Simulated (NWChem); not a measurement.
|  | SMILES | formula | geometry optimised at |
|---|---|---|---|
| A | [N]([AlH2])=C=O | CH2AlNO | PBE0/def2-SVP |
| B | [SH][Pb][I] | PbHSI, singlet | PBE0/def2-SVP |
| C | BN=C=O | CH2BNO | PBE0/def2-SVP |
| D | [GaH2][N]=C=O | CH2GaNO | PBE0/def2-SVP |

Problem. Rank by lowest singlet excitation energy, lowest first, as NWChem gives it at CAM-B3LYP/def2-SVPD, TDA; def2 core potentials past Kr. Flexible species stand in one conformer each, which need not be the lowest.

Solution. B (3.15 eV), C (4.60 eV), D (4.95 eV), A (5.31 eV)
